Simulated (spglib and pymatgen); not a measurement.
Simulated powder pattern, Cu Kα, λ = 1.54184 Å (kinematic, ideal powder, no thermal factors, no anomalous dispersion; the 14 strongest lines at most, above 1 %, up to 2θ = 90°):

| 2θ (°) | I/Imax (%) |
|---|---|
| 10.75 | 35 |
| 14.89 | 100 |
| 20.08 | 30 |
| 21.60 | 66 |
| 25.63 | 33 |
| 27.40 | 69 |
| 27.94 | 63 |
| 28.87 | 36 |
| 28.97 | 66 |
| 31.02 | 29 |
| 31.46 | 36 |
| 32.65 | 30 |
| 33.86 | 40 |
| 35.22 | 49 |

**Question.** Pick the candidate that matches the pattern.
A. KFeBP2HO9, P-1 (No. 2), a = 5.1697 Å, b = 8.1100 Å, c = 8.3503 Å, α = 85.89°, β = 80.84°, γ = 86.20°
B. KScBP2HO9, P-1 (No. 2), a = 5.3397 Å, b = 8.3990 Å, c = 8.4731 Å, α = 88.22°, β = 79.94°, γ = 86.66°
C. KInBP2HO9, P-1 (No. 2), a = 5.2749 Å, b = 8.2790 Å, c = 8.3882 Å, α = 89.00°, β = 79.79°, γ = 87.24°

**Answer.** A, KFeBP2HO9, P-1 (No. 2), a = 5.1697 Å, b = 8.1100 Å, c = 8.3503 Å, α = 85.89°, β = 80.84°, γ = 86.20°

Other candidates: KInBP2HO9, DFT-relaxed, Materials Project mp-1193408; KScBP2HO9, DFT-relaxed, Materials Project mp-23808.

Coordinates from mp-541794 of the Materials Project (computed, not measured). (spglib and pymatgen; tolerance 0.01 Å.)
